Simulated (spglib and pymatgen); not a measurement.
A powder of Zr$_{2}$Ir is tetragonal.

Simulated powder pattern, Cu Kα, λ = 1.54184 Å (kinematic, ideal powder, no thermal factors, no anomalous dispersion; the 18 strongest lines at most, above 1 %, up to 2θ = 90°):

```json
[
 {"2θ (°)": "19.31", "I/Imax (%)": "90"},
 {"2θ (°)": "27.44", "I/Imax (%)": "12"},
 {"2θ (°)": "34.51", "I/Imax (%)": "68"},
 {"2θ (°)": "36.67", "I/Imax (%)": "86"},
 {"2θ (°)": "39.19", "I/Imax (%)": "43"},
 {"2θ (°)": "41.76", "I/Imax (%)": "100"},
 {"2θ (°)": "44.04", "I/Imax (%)": "74"},
 {"2θ (°)": "54.75", "I/Imax (%)": "13"},
 {"2θ (°)": "57.27", "I/Imax (%)": "15"},
 {"2θ (°)": "60.88", "I/Imax (%)": "17"},
 {"2θ (°)": "64.05", "I/Imax (%)": "17"},
 {"2θ (°)": "65.89", "I/Imax (%)": "19"},
 {"2θ (°)": "69.38", "I/Imax (%)": "35"},
 {"2θ (°)": "72.78", "I/Imax (%)": "11"},
 {"2θ (°)": "77.97", "I/Imax (%)": "12"},
 {"2θ (°)": "81.24", "I/Imax (%)": "26"},
 {"2θ (°)": "82.69", "I/Imax (%)": "20"},
 {"2θ (°)": "87.48", "I/Imax (%)": "14"}
]
```

### Question
Assign Miller indices and find the cell.

### Answer
Centring I, a = 6.5018 Å, b = 6.5018 Å, c = 5.7937 Å, α = 90.00°, β = 90.00°, γ = 90.00°. Lines: 19.31° (110), 27.44° (200), 34.51° (211), 36.67° (112), 39.19° (220), 41.76° (202), 44.04° (310), 54.75° (312), 57.27° (213), 60.88° (411), 64.05° (420), 65.89° (402), 69.38° (332), 72.78° (422), 77.97° (224), 81.24° (314), 82.69° (512), 87.48° (530). The structure behind the pattern has space group I4/mcm (No. 140); the lines alone need not fix it.

Coordinates from mp-1077297 of the Materials Project (computed, not measured). By spglib and pymatgen, symprec 0.01 Å.
